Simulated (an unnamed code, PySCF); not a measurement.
Gas-phase reaction in SMILES: NC1CCCCC1 + 7 [H][H] (H2) -> 6 C (CH4) + N (NH3)
Structures are relaxed separately at B3LYP-D3(BJ)/def2-TZVP in the unnamed code, one conformer each, not searched for the lowest.

Property: energy of full hydrogenation (enthalpy at 298 K, with B3LYP-D3(BJ) rigid-rotor harmonic-oscillator terms from PySCF), in kcal/mol. Cores are frozen in the correlated levels unless marked. No spin-orbit coupling. Non-relativistic. CBS marks a two-point X^-3 extrapolation of the correlation energy; Hartree-Fock from the larger set. The bracket is a focal-point correction in the basis named.

From measured enthalpies of formation at 298 K: -92.9 kcal/mol (NC1CCCCC1 -24.9, CRC Handbook; [H][H] (H2) 0.0, ATcT 1.112; C (CH4) -17.8, ATcT 1.112; N (NH3) -10.9, ATcT 1.112). It holds spin-orbit effects, and any other conformers, which the calculations lack, and core correlation, which the frozen-core levels lack. This is an older compilation, not checked against later work.

Q: Rank these levels by their absolute error against the measured value, smallest first: B97M-V/def2-TZVPD (unnamed code); BHLYP/def2-TZVPD (unnamed code); PBE0/def2-SVP (unnamed code); CCSD/cc-pVTZ (unnamed code); RI-MP2/CBS(aug-cc-pVTZ,aug-cc-pVQZ)+[CCSD(T)-MP2]/aug-cc-pVDZ (unnamed code).

A: RI-MP2/CBS(aug-cc-pVTZ,aug-cc-pVQZ)+[CCSD(T)-MP2]/aug-cc-pVDZ (-92.6 kcal/mol, error 0.3), PBE0/def2-SVP (-97.3 kcal/mol, error -4.4), CCSD/cc-pVTZ (-99.9 kcal/mol, error -7.0), B97M-V/def2-TZVPD (-104.3 kcal/mol, error -11.4), BHLYP/def2-TZVPD (-111.9 kcal/mol, error -19.0)
